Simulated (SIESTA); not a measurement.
Band structure of Hg (P1, 3 atoms in the cell).

```
CELL_PARAMETERS angstrom
      5.46670     0.00000     0.00000
     -2.73335     4.73430     0.00000
      0.00000     0.00000     3.18522
ATOMIC_POSITIONS crystal
  Hg 0.30303 0.65895 0.48289
  Hg 0.67809 0.34067 0.49745
  Hg 0.01889 0.00038 0.01966
```

Method of the run: LDA PW92, numerical atomic orbitals TZP, PseudoDojo LDA standard norm-conserving potentials (rewritten from UPF to PSML) run with SIESTA.

Settings: XC.functional = LDA; XC.authors = PW92; potentials = PseudoDojo LDA standard; PAO.BasisSize = TZP; PAO.EnergyShift = 0.01 Ry; MeshCutoff = 350 Ry; kgrid.MonkhorstPack = 5 5 7; OccupationFunction = FD; ElectronicTemperature = 1160.45 K; MaxSCFIterations = 150; SCF.Mixer.Method = Pulay; SCF.Mixer.Weight = 0.1; SCF.Mixer.History = 8; SCF.DM.Tolerance = 1.0E-04.

The starting cell comes from a database of computed structures (which also holds hypothetical and non-ambient phases and stackings), without a prior relaxation at this level. Its atoms were displaced at random from the sites of space group no. 191. Spin-orbit coupling is off. Values carry the incompleteness of an atom-centred basis.

Levels in eV from the Fermi level, bands 27 to 32:
| point | 27 | 28 | 29 | 30 | 31 | 32 |
|---|---|---|---|---|---|---|
| Γ | -5.97 | -5.96 | -1.06 | -0.99 | 1.59 | 1.74 |
| M | -5.93 | -5.79 | -5.15 | -1.78 | -0.84 | 5.81 |
| K | -5.99 | -5.35 | -4.94 | -4.52 | 3.68 | 3.76 |
| A | -5.70 | -3.24 | -2.53 | 2.49 | 3.20 | 3.47 |
| L | -5.78 | -1.91 | -1.53 | -1.05 | 0.37 | 2.36 |
| H | -5.76 | -1.40 | -1.06 | -0.72 | -0.17 | 0.61 |

Bands cross the Fermi level along this path, so the cell is metallic at this level.

Higher empty bands are left out: an atom-centred basis made for the valence describes them poorly.
